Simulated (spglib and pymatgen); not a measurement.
ErMgAg structure problem

The cell below is in an arbitrary setting: basis, origin, orientation and order of atoms are not standard.

```
CELL_PARAMETERS angstrom
     -2.12592     3.60299    -0.40070
      1.72301    -4.66465    -7.00794
     -3.66389    -7.34619    -2.53938
ATOMIC_POSITIONS crystal
  Ag 0.05669 0.51065 0.11505
  Ag 0.22336 0.84399 0.44838
  Ag 0.89003 0.17732 0.78172
  Er 0.05669 0.09656 0.52914
  Er 0.64260 0.51065 0.70096
  Er 0.47078 0.92474 0.11505
  Mg 0.55669 0.75371 0.87199
  Mg 0.31363 0.26759 0.11505
  Mg 0.79975 0.51065 0.35811
```

Determine the space group and list the independent atoms.

Hexagonal, point group -6m2, Pearson symbol hP9; the primitive cell holds 9 atoms. Sites, in one of the equivalent choices of origin:

Space group P-62m (No. 189); a = b = 7.4952 Å, c = 4.2026 Å, α = β = 90.00°, γ = 120.00°

```json
[
 {"atom": "Er", "site": "3g", "symmetry": "m2m", "x": "0.4141", "y": "0.4141", "z": "0.5000"},
 {"atom": "Mg", "site": "3f", "symmetry": "m2m", "x": "0.0000", "y": "0.2431", "z": "0.0000"},
 {"atom": "Ag", "site": "2c", "symmetry": "-6..", "x": "0.3333", "y": "0.6667", "z": "0.0000"},
 {"atom": "Ag", "site": "1b", "symmetry": "-62m", "x": "0.0000", "y": "0.0000", "z": "0.5000"}
]
```

Coordinates from mp-1079097 of the Materials Project (computed, not measured). By spglib and pymatgen, symprec 0.01 Å.
